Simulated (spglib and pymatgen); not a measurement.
```
CELL_PARAMETERS angstrom
      6.54834     0.00000     0.00000
      0.00000     4.13038     0.00000
      0.00000     0.00000     7.40258
ATOMIC_POSITIONS crystal
  Sc 0.01227 0.25000 0.30490
  Sc 0.98773 0.75000 0.69510
  Sc 0.48773 0.75000 0.80490
  Sc 0.51227 0.25000 0.19510
  Ge 0.27871 0.25000 0.61435
  Ge 0.72129 0.75000 0.38565
  Ge 0.22129 0.75000 0.11435
  Ge 0.77871 0.25000 0.88565
  Rh 0.15611 0.25000 0.93819
  Rh 0.84389 0.75000 0.06181
  Rh 0.34389 0.75000 0.43819
  Rh 0.65611 0.25000 0.56181
```

Problem. Give it as an XYZ file.

Solution. 
```xyz
12
Lattice="6.5483 0.0000 0.0000 0.0000 4.1304 0.0000 0.0000 0.0000 7.4026" Properties=species:S:1:pos:R:3 pbc="T T T"
Sc     0.0803     1.0326     2.2570
Sc     6.4680     3.0978     5.1455
Sc     3.1938     3.0978     5.9583
Sc     3.3545     1.0326     1.4442
Ge     1.8251     1.0326     4.5478
Ge     4.7233     3.0978     2.8548
Ge     1.4491     3.0978     0.8465
Ge     5.0993     1.0326     6.5561
Rh     1.0223     1.0326     6.9450
Rh     5.5261     3.0978     0.4576
Rh     2.2519     3.0978     3.2437
Rh     4.2964     1.0326     4.1588
```

The structure is the DFT-relaxed one (GGA, GGA+U or r2SCAN) of Materials Project entry mp-1095247. By spglib and pymatgen, symprec 0.01 Å.
